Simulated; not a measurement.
DFT, PBE, plane waves, the program's default PAW files: Rb3YF6 (from the phase in space group 225, mp-1113917) (F6Rb3Y), 10 atoms. Basis and mesh were picked for this test and aren't claimed converged.

```json
{
  "cell": "6.75, 6.75, 6.75 Å; 60, 60, 60°",
  "task": "single point",
  "k mesh": "4×4×4",
  "hamiltonian.xc": "pbe",
  "kind_of_files": "paw",
  "scf.occupations.method": "fermi_dirac",
  "scf.occupations.width": "0.05 eV",
  "output.forces": "true",
  "binding of workers (--pin)": "off",
  "k-point pools (--kpoint-pools)": "1",
  "memory maximum (--max-ram)": "8GiB",
  "accuracy": "medium (default)",
  "basis.precision": "auto (default)",
  "basis.xc_grid": "2 (default)",
  "scf.eigensolver.kind": "auto (default)",
  "scf.mixing.algorithm": "auto (default)",
  "scf.mixing.preconditioner": "auto (default)",
  "scf.convergence.dr2_threshold": "2.17308e-07 (default)",
  "scf.lower_state_search": "light (default)",
  "k-points after symmetry": "8",
  "bands_at_the_start": "50",
  "electrons": "80",
  "plane waves at Γ": "4279",
  "cutoff (eV)": "420",
  "FFT grid": "48×48×48",
  "symmetry_operations": "48"
}
```

One run each. The counts of a restarted run leave out the earlier run.

All on 4 threads. Base settings, kept where nothing else is said: earlier_run = none (default) (scf.initial_density.chi_scale, scf.initial_density.normalization, checkpoint.read, checkpoint.density_extrapolation, kpoints.initial_grid not set). The settings tried:
- scf.initial_density.chi_scale = 0.1
- checkpoint.read = first.ck, earlier_run = first_atom_moved_ang=0 orbitals_saved=false kpoints.mp_grid.grid=2×2×2
- checkpoint.read = first.ck, earlier_run = first_atom_moved_ang=0 orbitals_saved=true scf.convergence.dr2_threshold=0.001
- kpoints.initial_grid = auto
- checkpoint.read = first.ck, earlier_run = first_atom_moved_ang=0 orbitals_saved=false hamiltonian.xc=lda
- the base settings
- checkpoint.read = first.ck, earlier_run = first_atom_moved_ang=0 orbitals_saved=false scf.convergence.dr2_threshold=0.001
- scf.initial_density.chi_scale = 0, scf.initial_density.normalization = cell
- checkpoint.read = first.ck, earlier_run = first_atom_moved_ang=0.1 orbitals_saved=false, checkpoint.density_extrapolation = none
- checkpoint.read = first.ck, earlier_run = first_atom_moved_ang=0.3 orbitals_saved=false
- checkpoint.read = first.ck, earlier_run = first_atom_moved_ang=0.1 orbitals_saved=false, checkpoint.density_extrapolation = follow_atoms
- checkpoint.read = first.ck, earlier_run = first_atom_moved_ang=0.1 orbitals_saved=false
- checkpoint.read = first.ck, earlier_run = first_atom_moved_ang=0.03 orbitals_saved=true, checkpoint.density_extrapolation = none
- checkpoint.read = first.ck, earlier_run = first_atom_moved_ang=0.03 orbitals_saved=false

Problem. Which settings need the fewest SCF iterations (all cycles of the run, searches included), which the most, and do any fail to converge?

Solution. Fewest SCF iterations (all cycles of the run, searches included), with those close behind: checkpoint.read = first.ck, earlier_run = first_atom_moved_ang=0 orbitals_saved=true scf.convergence.dr2_threshold=0.001 (2); checkpoint.read = first.ck, earlier_run = first_atom_moved_ang=0 orbitals_saved=false scf.convergence.dr2_threshold=0.001 (3); checkpoint.read = first.ck, earlier_run = first_atom_moved_ang=0 orbitals_saved=false kpoints.mp_grid.grid=2×2×2 (4); checkpoint.read = first.ck, earlier_run = first_atom_moved_ang=0.03 orbitals_saved=false (5); checkpoint.read = first.ck, earlier_run = first_atom_moved_ang=0.1 orbitals_saved=false (5); checkpoint.read = first.ck, earlier_run = first_atom_moved_ang=0.1 orbitals_saved=false, checkpoint.density_extrapolation = follow_atoms (5). Most among those that reach the base run's result: kpoints.initial_grid = auto (9); scf.initial_density.chi_scale = 0.1 (9); checkpoint.read = first.ck, earlier_run = first_atom_moved_ang=0.1 orbitals_saved=false, checkpoint.density_extrapolation = none (8); scf.initial_density.chi_scale = 0, scf.initial_density.normalization = cell (8); checkpoint.read = first.ck, earlier_run = first_atom_moved_ang=0.03 orbitals_saved=true, checkpoint.density_extrapolation = none (7); checkpoint.read = first.ck, earlier_run = first_atom_moved_ang=0 orbitals_saved=false hamiltonian.xc=lda (6); checkpoint.read = first.ck, earlier_run = first_atom_moved_ang=0.3 orbitals_saved=false (6); the base settings (6). All converged.

```
setting                                                                                                                                   SCF iterations (all cycles of the run, searches included)  applications of H to a band        end
----------------------------------------------------------------------------------------------------------------------------------------  ---------------------------------------------------------  ---------------------------  ---------
checkpoint.read = first.ck, earlier_run = first_atom_moved_ang=0 orbitals_saved=true scf.convergence.dr2_threshold=0.001                                                                          2                         2422  converged
checkpoint.read = first.ck, earlier_run = first_atom_moved_ang=0 orbitals_saved=false scf.convergence.dr2_threshold=0.001                                                                         3                         5644  converged
checkpoint.read = first.ck, earlier_run = first_atom_moved_ang=0 orbitals_saved=false kpoints.mp_grid.grid=2×2×2                                                                                  4                         6305  converged
checkpoint.read = first.ck, earlier_run = first_atom_moved_ang=0.03 orbitals_saved=false                                                                                                          5                         6118  converged
checkpoint.read = first.ck, earlier_run = first_atom_moved_ang=0.1 orbitals_saved=false                                                                                                           5                         6352  converged
checkpoint.read = first.ck, earlier_run = first_atom_moved_ang=0.1 orbitals_saved=false, checkpoint.density_extrapolation = follow_atoms                                                          5                         6352  converged
the base settings                                                                                                                                                                                 6                         5793  converged
checkpoint.read = first.ck, earlier_run = first_atom_moved_ang=0.3 orbitals_saved=false                                                                                                           6                         6622  converged
checkpoint.read = first.ck, earlier_run = first_atom_moved_ang=0 orbitals_saved=false hamiltonian.xc=lda                                                                                          6                         6267  converged
checkpoint.read = first.ck, earlier_run = first_atom_moved_ang=0.03 orbitals_saved=true, checkpoint.density_extrapolation = none                                                                  7                         6598  converged
scf.initial_density.chi_scale = 0, scf.initial_density.normalization = cell                                                                                                                       8                         7419  converged
checkpoint.read = first.ck, earlier_run = first_atom_moved_ang=0.1 orbitals_saved=false, checkpoint.density_extrapolation = none                                                                  8                         7026  converged
scf.initial_density.chi_scale = 0.1                                                                                                                                                               9                         8600  converged
kpoints.initial_grid = auto                                                                                                                                                                       9                         6942  converged
```

Keys are those of the program.
